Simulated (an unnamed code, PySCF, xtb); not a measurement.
Gas-phase reaction in SMILES: N#CC#N + 7 [H][H] (H2) -> 2 C (CH4) + 2 N (NH3)
Each molecule is optimised on its own at B3LYP-D3(BJ)/def2-TZVP (unnamed code). Unstable Hartree-Fock reference: N#CC#N.

Quantity: energy of full hydrogenation (electronic energy difference), in kcal/mol. Cores are frozen in the correlated levels unless marked. No spin-orbit coupling. Non-relativistic. CBS(X,Y): correlation extrapolated as X^-3; Hartree-Fock from the larger set.

```csv
level,program,energy of full hydrogenation (kcal/mol)
GFN1-xTB,xtb,-276.4
HF-D4/def2-TZVPD,PySCF + dftd4,-176.5
```

**Question.** Predict the CCSD(T)/CBS(cc-pVTZ,cc-pVQZ) result (unnamed code).

**Answer.** -169.5 kcal/mol
